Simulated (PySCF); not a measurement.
Gas-phase reaction: 3 Br2 + B2H6 ⇌ 2 BBr3 + 3 H2

Computed with PySCF (xtb for GFN2) and rigid-rotor harmonic-oscillator thermochemistry at 1 bar. † marks an energy on the PBE0/def2-TZVP geometry and frequencies; other levels use their own. MP2 freezes the core. All species are closed-shell singlets. Br: all electrons, no relativistic terms. MP2 isn't extrapolated to the basis-set limit.

GFN2-xTB gives ΔH°(298 K) = -215 kJ.

**Question.** What do MP2/def2-TZVPP†, PBE/def2-SVP, BLYP/def2-TZVP† give?

**Answer.** MP2/def2-TZVPP†: -638 kJ; PBE/def2-SVP: -551 kJ; BLYP/def2-TZVP†: -490 kJ. For scale, ΔH°(298 K) is -215 kJ at this level, -540 kJ at ωB97M-V/def2-TZVP†, and runs from -665 to -215 kJ over the 20 levels computed († marks an energy on the PBE0/def2-TZVP geometry).
